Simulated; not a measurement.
Checking a run of the unnamed code on Sc (P1, 8 atoms in the cell). The aim is a self-consistent single point with DFT, PBE, plane waves, default PAW files.

Cell that was meant: a = 5.8892 Å, b = 5.8892 Å, c = 5.8892 Å, α = 90.00°, β = 90.00°, γ = 90.00°.

Part of the input:

Input for the unnamed code:
```yaml
    - { symbol: Sc, position: [0.490515, 0.759736, -0.001440] }
    - { symbol: Sc, position: [0.007909, 0.018375, -0.000789] }
    - { symbol: Sc, position: [0.492343, 0.517337, 0.509069] }
basis:
  ecutwfc: 105.0
kpoints:
  mp_grid:
    grid: [4, 4, 4]
[...]
scf:
  occupations:
    method: cold
    width: 0.1
output:
  forces: true
  eigenvalues: true
```

The program printed (abridged):

```
   [... lines left out ...]
Symmetry: 1 space group operations
Space group: P1 (ITA 1), of the structure as read, at distance tolerance 5.9e-5 Å
k-points: 36 of 64 (time reversal used)
Initial density: superposition of atomic densities (neutral atoms: chi_scale 0, normalization atom), corrected by the library's trained network
Initial wavefunctions: pseudopotential atomic-orbital guess
Eigensolver: davidson
Functional: x = pbe(κ = 0.804, μ = 0.2195149727645171), c = pbe(β = 0.06672455060314922)
SCF iter   1: F=—  HF=-16739.950800 eV  |F-HF|=—  |Δ(HF+E_count)|=         —  Δρ=3.24e-1  dr2=1.42e2  ethr=1.77e-3  ⟨swp⟩=6.6  Hψ=8071  notcnv=0
all-band conjugate gradients solve this SCF's bands
preconditioner: auto → Kerker (q_TF=auto, 2.371 Å⁻¹)
SCF iter   2: F=—  HF=-16671.384067 eV  |F-HF|=—  |Δ(HF+E_count)|=    6.86e1  S|Δr|=    0.00e0  Δρ=1.81e-1  dr2=4.70e1  ethr=1.77e-3  ⟨swp⟩=3.0  Hψ=4265  notcnv=0  defer=39
   [... lines left out ...]
SCF iter   9: F=—  HF=-16640.144453 eV  |F-HF|=—  |Δ(HF+E_count)|=   1.23e-6  S|Δr|=    0.00e0  Δρ=1.06e-4  dr2=3.32e-5  ethr=1.72e-8  ⟨swp⟩=1.0  Hψ=1872  notcnv=0  defer=36
SCF iter  10: F=—  HF=-16640.144451 eV  |F-HF|=—  |Δ(HF+E_count)|=   1.94e-6  S|Δr|=    0.00e0  Δρ=1.65e-5  dr2=9.35e-7  ethr=1.72e-8  ⟨swp⟩=3.1  Hψ=3636  notcnv=0  defer=36
SCF iter  11: F=-16640.144451 eV  HF=-16640.144451 eV  |F-HF|=1.00e-8  |Δ(HF+E_count)|=   8.06e-8  S|Δr|=    0.00e0  Δρ=2.44e-6  dr2=2.11e-8  ethr=1.14e-10  ⟨swp⟩=11.9  Hψ=8313  notcnv=0
SCF 1 converged in 11 iterations: F = -16640.144451 eV  dr2 = 2.11e-8
Stability not checked (fill_not_monotonic)
Free energy (F): -16640.144451 eV
Internal energy: -16640.144552 eV  (E = F + TS)
E sigma→0 (E₀):  -16640.144484 eV
Entropy (-TS):   0.000101 eV (0.013 meV/atom)
Fermi energy:    10.436403 eV
--- Forces (eV/Å), atoms counted from 1 ---
  atom   1  Sc    -0.60181095    -0.38434823     0.02416210
  atom   2  Sc     0.37654782     0.11200317    -0.10197822
  atom   3  Sc    -0.09846710     0.10908394     0.42547460
   [... lines left out ...]
  atom   8  Sc    -0.12973676    -0.01873847     0.02190722
--- Stress (GPa, compression-positive) ---
       -7.850575      -0.003477      -0.024247
       -0.003477      -5.975832      -0.629004
       -0.024247      -0.629004      -9.082497
  P = ⅓ Tr σ = -7.6363 GPa (-76.363 kbar)
  The stress holds the Pulay correction. Without it, at fixed plane waves, as pw.x and ABINIT print it: P = -708.1941 GPa
```

Q: Can these results be used? Check the input.

A: The run is not sound. The fault is a basis or grid far too coarse for these potentials. Far below the cutoff that the potentials were made for, the basis cannot represent the orbitals near the nuclei, and energies, forces and above all the stress go wrong. To fix it, restore the cutoff that the potentials need and check convergence. The run converged in 11 iterations without an error; against the sound input the free energy rises by 55.5 eV/atom, the pressure goes from 0.00 to -7.64 GPa and the largest force goes from 0.802 to 2.194 eV/Å. At a fixed set of plane waves, without the program's Pulay estimate, the pressure is -708.19 GPa against -0.02 GPa.

The sound input it was made from differs as follows (other fixes are possible):
```diff
-basis:
-  ecutwfc: 105.0
-    width: 0.1
+    width: 0.0073 Ry
```

With that input, the run converged in 8 iterations: free energy E − TS (on the zero of these files) -17084.4134 eV; Fermi level (on the code's own zero) 8.94 eV; pressure 0.00 GPa; largest force (vector length) 0.802 eV/Å (DFT, PBE, plane waves, default PAW files).

On the sound input: the starting cell was generated: these elements placed on a structure prototype, without a prior relaxation; it need not be a known phase or ordering of this composition. Its atoms were displaced at random. The unnamed code's pressure includes its estimate of the finite-basis (Pulay) stress.
